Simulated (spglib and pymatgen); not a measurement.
# TbNiO$_{3}$: a form to analyse

```cif
data_Ni4O12Tb4
_chemical_formula_sum 'Tb4 Ni4 O12'
_space_group_name_H-M_alt 'Pnma'
_space_group_IT_number 62
_space_group_name_Hall '-P 2ac 2n'
_cell_length_a 5.49718
_cell_length_b 7.41194
_cell_length_c 5.17983
_cell_angle_alpha 90.000
_cell_angle_beta 90.000
_cell_angle_gamma 90.000
loop_
_atom_site_label
_atom_site_type_symbol
_atom_site_symmetry_multiplicity
_atom_site_Wyckoff_symbol
_atom_site_fract_x
_atom_site_fract_y
_atom_site_fract_z
_atom_site_occupancy
Tb1 Tb 4 c 0.42896 0.25000 0.48171 1
Ni1 Ni 4 b 0.00000 0.00000 0.50000 1
O1 O 4 c 0.02423 0.25000 0.59512 1
O2 O 8 d 0.19804 0.04819 0.19768 1
```

Q: List the strongest reflections for Cu Kα radiation (λ = 1.54184 Å).

A: Simulated powder pattern, Cu Kα, λ = 1.54184 Å (kinematic, ideal powder, no thermal factors, no anomalous dispersion; the 30 strongest lines at most, above 1 %, up to 2θ = 90°):

```csv
2θ (°),d (Å),I/Imax (%),hkl
23.60,3.770,14,(101)
24.01,3.706,10,(020)
26.53,3.360,23,(111)
32.58,2.749,18,(200)
33.92,2.643,100,(121)
34.63,2.590,26,(002)
34.81,2.577,16,(210)
40.37,2.234,4.1,(112)
40.88,2.208,4.1,(220)
42.59,2.123,9.9,(022)
43.81,2.066,8.1,(131)
48.28,1.885,17,(202)
49.17,1.853,15,(040)
49.61,1.837,8.4,(230)
49.92,1.827,14,(212)
54.55,1.682,18,(311)
58.99,1.566,5.0,(321)
60.23,1.536,7.3,(240)
61.54,1.507,11,(042)
61.61,1.505,21,(123)
61.92,1.499,5.8,(232)
65.99,1.416,9.5,(331)
69.57,1.351,4.1,(410)
71.38,1.321,8.8,(242)
76.96,1.239,5.1,(313)
80.11,1.198,4.8,(412)
82.10,1.174,8.2,(161)
82.85,1.165,3.6,(252)
86.52,1.125,5.1,(351)
86.99,1.120,4.5,(333)
```

Structure: Materials Project mp-755865, relaxed with DFT. By spglib and pymatgen, symprec 0.01 Å.
